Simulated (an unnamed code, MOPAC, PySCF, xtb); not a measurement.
The scaffold SiH2(OH)-X carries different groups X. Gas-phase values, no solvent. One relaxed conformer stands for each flexible species; it need not be the lowest. Strings in code marks are SMILES.

Quantity: electronic energy of isomers of CH6O2Si relative to `CO[SiH2]O` (C–O–Si–O torsion -164°, O–Si–O–H torsion 56°), in kcal/mol. Semi-empirical values (MOPAC) are differences of heats of formation.

Level 1: frozen-core CCSD(T)/def2-TZVPP // PBE0-D4/def2-TZVP (unnamed code)
Level 2: PBE-D3(BJ)/def2-TZVP // PBE0-D4/def2-TZVP (PySCF)
Level 3: GFN2-xTB (xtb)
Level 4: PM7 // PBE0-D4/def2-TZVP (MOPAC)

```
species      level 2  level 3  level 4
-----------  -------  -------  -------
`OC[SiH2]O`     26.2     41.9     22.0
```

### Question
What does level 1 give for each?

### Answer

- `OC[SiH2]O`: 29.2
